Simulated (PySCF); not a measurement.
PySCF input for Al(H)2(iPr) (C3H9Al), SMILES C[CH](C)[AlH2], ωB97X-D3(BJ)/def2-SVP. 

```python
import numpy as np
from pyscf import gto, scf, dft
import os
os.environ['JAX_PLATFORMS'] = 'cpu'
from ase import Atoms, units
from ase.calculators.calculator import Calculator, all_changes
from sella import Sella

mol = gto.M(
    atom='''
    Al   -0.52805772    1.36309820    0.36428957
    H    -1.04322041    1.61311132    1.80684168
    H    -0.20322190    2.62531422   -0.47796775
    C    -0.20763781   -0.50728902   -0.31534667
    C     0.05776369   -1.40864891    0.90310556
    C     0.97867590   -0.51689404   -1.29428041
    H    -1.06599975   -0.94504796   -0.85396160
    H     0.14544154   -2.45807194    0.61947593
    H     0.98035572   -1.11107140    1.40389291
    H    -0.75621355   -1.31431795    1.62603604
    H     0.80523031    0.19280384   -2.10573204
    H     1.13263406   -1.50499190   -1.73001774
    H     1.89693364   -0.22101320   -0.78520274
    ''',
    basis='def2-SVP',
    charge=0,
    spin=0,
    max_memory=1600,
    verbose=3,
)
mf = dft.RKS(mol, xc='wb97x-d3bj').density_fit(auxbasis='def2-universal-jkfit')
mf.grids.level = 3
mf.conv_tol = 1e-9
mf.max_cycle = 100
mf.kernel()
grad = mf.nuc_grad_method()
grad.grid_response = mol.nao <= 150
scan = grad.as_scanner()
scan.verbose = scan.base.verbose = 0
class SCF(Calculator):
    implemented_properties = ['energy', 'forces']
    def calculate(self, atoms=None, properties=None, system_changes=all_changes):
        super().calculate(atoms, properties, system_changes)
        e, g = scan(mol.set_geom_(self.atoms.positions, unit='Angstrom', inplace=False))
        assert scan.converged
        self.results = {'energy': float(e) * units.Hartree, 'forces': -np.asarray(g) * units.Hartree / units.Bohr}
atoms = Atoms(mol.elements, mol.atom_coords(unit='Angstrom'), calculator=SCF())
conv = Sella(atoms, order=0, internal=True, allow_fragments=True).run(fmax=0.002, steps=150)
mol_eq = mol.set_geom_(atoms.positions, unit='Angstrom', inplace=False)
print(mol_eq.tostring(format='xyz'))
mf.reset(mol_eq)
mf.verbose = 3
mf.kernel()
```

Program output:

```
converged SCF energy = -362.078973489319
     Step          Energy         fmax         cmax       rtrust          rho
Sella   0    -9852.670719       1.0222       0.0000       0.1000       1.0000
Sella   1    -9852.740662       1.0222       0.0000       0.1000       1.3386
Sella   2    -9852.767050       0.5366       0.0000       0.1000       1.1061
Sella   3    -9852.770156       0.1843       0.0000       0.1000       0.1671
Sella   4    -9852.776706       0.4152       0.0000       0.1000       1.2260
Sella   5    -9852.779189       0.1920       0.0000       0.1000       1.5781
Sella   6    -9852.782106       0.1041       0.0000       0.1000       1.2026
Sella   7    -9852.782574       0.0405       0.0000       0.1000       1.3360
Sella   8    -9852.782770       0.0460       0.0000       0.1000       1.3450
Sella   9    -9852.782846       0.0284       0.0000       0.1000       1.2499
Sella  10    -9852.782861       0.0096       0.0000       0.1000       1.2230
Sella  11    -9852.782863       0.0033       0.0000       0.1000       1.3841
Sella  12    -9852.782865       0.0024       0.0000       0.1000       1.3905
13
XYZ from PySCF
Al         -0.52435259        1.38734844        0.36738312
H          -1.18861518        1.63641926        1.79308706
H          -0.20810197        2.63218473       -0.57402891
C          -0.14838510       -0.44584054       -0.24687996
C           0.07897414       -1.43496558        0.90743201
C           0.98063762       -0.51602613       -1.28740310
H          -1.08851852       -0.74600436       -0.75851903
H           0.18166850       -2.47207429        0.53995571
H           1.00394688       -1.20110661        1.46363699
H          -0.74878401       -1.42134296        1.63559917
H           0.80246790        0.15938775       -2.14044419
H           1.09848648       -1.53790520       -1.69118347
H           1.95325957       -0.23309326       -0.84750266
converged SCF energy = -362.083094780919
```

The run converged.
